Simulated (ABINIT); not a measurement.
# Converging the plane-wave cutoff: BN (P3m1, 4 atoms in the cell)

```xyz
4
Lattice="1.2686 -2.1973 0.0000 1.2686 2.1973 0.0000 0.0000 0.0000 4.1989" Properties=species:S:1:pos:R:3 pbc="T T T"
B      1.2686    -0.7324     2.1495
B      1.2686     0.7324     0.0000
N      1.2686    -0.7324     3.6740
N      1.2686     0.7324     1.5746
```

Level of theory: PBE, norm-conserving pseudopotentials (PseudoDojo nc-sr-05 PBE standard) (plane waves; ABINIT).

Base settings: pseudos = [B.upf, N.upf]; ecut = 42 Ha; occopt = 3; tsmear = 0.05 eV; ngkpt = 4 4 2; nshiftk = 1; shiftk = 0 0 0; potentials = PseudoDojo nc-sr-05 PBE standard; nband = 13; kptopt = 1.

The second cell is the first with its lattice scaled by 0.98.

The mesh stays at the base's, so the ladder's end is converged at best in this setting alone.

Only quantities that move along the ladder and can be compared are tabulated.

The count of work is k-points × plane waves × bands × iterations; it is no time. 

The starting cell has typed, rounded lattice constants, without a prior relaxation at this level. Its lattice was rescaled by up to half a per cent. One atom was moved a little off its site on purpose. In the base run, with a pressure of about 8 GPa the cell is away from its equilibrium volume at this level. In the base run, forces exceed 1 eV/Å. A gap from so coarse a mesh is left out. The mesh is very coarse (it stands for a supercell whose shortest vector is 8 Å): a converged loop gives no converged values here.

```csv
ecut,free energy less the last step's (meV/atom),energy of the compressed cell less the first (meV/atom),pressure (GPa),largest difference of a force vector from the last step's (eV/Å),count of work / last
15 Ha,2330.98,32.68,-111.21,0.202,0.053
17 Ha,1457.99,75.15,-85.11,0.042,0.064
19 Ha,887.35,68.85,-61.83,0.080,0.076
21 Ha,537.36,44.71,-42.81,0.092,0.088
23 Ha,320.53,42.12,-27.97,0.085,0.10
25 Ha,181.19,45.62,-16.16,0.012,0.11
29 Ha,52.84,44.55,-1.74,0.015,0.15
34 Ha,7.09,45.43,6.00,0.001,0.20
38 Ha,1.13,44.76,7.65,0.000,0.23
42 Ha,0.61,44.71,7.91,0.000,0.27
46 Ha,0.58,44.71,7.91,0.000,0.28
50 Ha,0.47,44.71,7.89,0.000,0.35
57 Ha,0.34,44.71,7.91,0.000,0.43
63 Ha,0.31,44.71,7.91,0.000,0.49
74 Ha,0.19,44.71,7.90,0.000,0.63
84 Ha,0.10,44.70,7.91,0.000,0.70
101 Ha,0.00,44.70,7.89,0.000,1.0
```

Coarsest ecut that holds the forces within 0.02 eV/Å of the last step, with all finer ones: 25 Ha, at 0.11 of the last step's count of work; the step before is off by 0.085 eV/Å.

Coarsest ecut that holds the pressure within 0.05 GPa of the last step, with all finer ones: 42 Ha, at 0.27 of the last step's count of work; the step before is off by 0.25 GPa.

Coarsest ecut that holds the energy of the compressed cell less the first within 0.5 meV/atom of the last step, with all finer ones: 38 Ha, at 0.23 of the last step's count of work; the step before is off by 0.73 meV/atom.

The energy difference between the two cells stays within 1 meV/atom of the last step's from 25 Ha on, the total only from 42 Ha on: much of the error is common to both cells and cancels.

At the lowest cutoff the pressure lies 119 GPa under the last step's, the usual sign of Pulay stress in an incomplete plane-wave basis.
